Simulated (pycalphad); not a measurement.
CALPHAD calculation (pycalphad, COST 507 light-alloy database (1999)), 1 atm. The data set is of 1999 and partly superseded. Kinetics are ignored, which matters at the lower temperatures.

Molar enthalpy of Zn-0.72Al (at.%) in equilibrium (SER reference):

| T (°C) | H (kJ/mol) | phases |
|---|---|---|
| 577 | 23.15 | liquid |
| 547 | 22.21 | liquid |
| 517 | 21.27 | liquid |
| 487 | 20.33 | liquid |
| 457 | 19.39 | liquid |
| 437 | 18.76 | liquid |
| 427 | 18.45 | liquid |
| 407 | 10.60 | hcp (Zn) |
| 397 | 10.30 | hcp (Zn) |
| 367 | 9.43 | hcp (Zn) |
| 337 | 8.56 | hcp (Zn) |
| 307 | 7.71 | hcp (Zn) |
| 277 | 6.87 | hcp (Zn) |
| 247 | 6.04 | hcp (Zn) |
| 217 | 5.21 | hcp (Zn) |
| 187 | 4.36 | hcp (Zn) + fcc |
| 157 | 3.51 | hcp (Zn) + fcc |
| 127 | 2.68 | hcp (Zn) + fcc |
| 97 | 1.87 | hcp (Zn) + fcc |
| 67 | 1.08 | hcp (Zn) + fcc |
| 37 | 0.31 | hcp (Zn) + fcc |

Cooling from 427 °C to 407 °C, across the freezing range, releases 7.8 kJ/mol, or 121 J/g. The slope is 31 J/(mol K) in the liquid and 29 J/(mol K) just below the solidus, where it includes any heat of precipitation. Liquidus 417 °C, solidus 411 °C. Changes were sought between steps of 10 K, so a narrower field can be missed.
